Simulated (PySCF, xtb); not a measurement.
1,1-difluoropropane (C3H6F2), SMILES CCC(F)F.

GFN2-xTB (xtb) at its own geometry gives an orbital gap of 13.36 eV and a dipole moment of 2.77 D.

Coordinates come from a B3LYP-D3(BJ)/def2-SVP optimisation. The values are those of a single conformer.

**Question.** What does PBE/def2-TZVP (PySCF) give? (The exact figures need the calculation; the answer reports its results.)

**Answer.** gap 8.14 eV (levels -7.70 and 0.44 eV), dipole 1.97 D.
